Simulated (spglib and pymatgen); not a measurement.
The cell below is in an arbitrary setting: basis, origin, orientation and order of atoms are not standard.

```
SmAgGe
1.0
   -3.61756     6.26580     4.27999
   -7.23512     0.00000     0.00000
    0.00000     0.00000     4.27999
Ag Ge Sm
3 3 3
Direct
  0.38278   0.68772   0.48234
  0.63162   0.93656   0.23350
  0.13394   0.18540   0.73118
  0.38278   0.93656   0.98234
  0.04945   0.60322   0.81567
  0.71611   0.26989   0.14901
  0.79682   0.52252   0.56830
  0.38278   0.35060   0.98234
  0.96874   0.93656   0.39638
```

**Question.** What is the symmetry of this crystal? Give space group, standard cell and sites.

**Answer.** Hexagonal, point group -6m2, Pearson symbol hP9; the primitive cell holds 9 atoms. Sites, in one of the equivalent choices of origin:

Space group P-62m (No. 189); a = b = 7.235 Å, c = 4.280 Å, α = β = 90.00°, γ = 120.00°

| atom | site | symmetry | x | y | z |
|---|---|---|---|---|---|
| Sm | 3f | m2m | 0.0000 | 0.5860 | 0.0000 |
| Ag | 3g | m2m | 0.7512 | 0.7512 | 0.5000 |
| Ge | 2d | -6.. | 0.3333 | 0.6667 | 0.5000 |
| Ge | 1a | -62m | 0.0000 | 0.0000 | 0.0000 |

Coordinates from mp-1206436 of the Materials Project (computed, not measured). Analysis: spglib and pymatgen, 0.01 Å.
